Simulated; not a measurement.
Molecule: MoF2 (charge 0, quintet). The spin state was set by rule; other spins were not relaxed. SMILES: [Mo]([F])[F]
Geometry: optimised at B3LYP-D3(BJ)/def2-TZVP.

Computed values are from the program. Valence correlation only, unless marked. Open shells are spin-unrestricted. No spin-orbit coupling. The frozen core is the preceding noble-gas configuration, with the filled d and f shells of earlier blocks. In def2 rows, elements after Kr have scalar-relativistic effective core potentials. CBS marks a two-point X^-3 extrapolation of the correlation energy; Hartree-Fock from the larger set. [CCSD(T)-MP2]/basis is that difference in the basis named.

Question: What is the dipole moment at CCSD(T)/def2-SVPD?

Answer: 2.31 D.

Question: What is the T1 diagnostic at CCSD/def2-TZVPPD?

Answer: 0.023.

Question: What is the vertical ionisation energy (to the quartet) at RI-MP2/CBS(def2-TZVPPD,def2-QZVPPD)+[CCSD(T)-MP2]/def2-TZVPPD?

Answer: 8.94 eV.

Question: What is the total energy at RI-MP2/CBS(def2-TZVPPD,def2-QZVPPD)+[CCSD(T)-MP2]/def2-TZVPPD?

Answer: -267.3715 Eh.

Question: What is the atomisation energy De at RI-MP2/CBS(def2-TZVPPD,def2-QZVPPD)+[CCSD(T)-MP2]/def2-TZVPPD?

Answer: 234.1 kcal/mol.
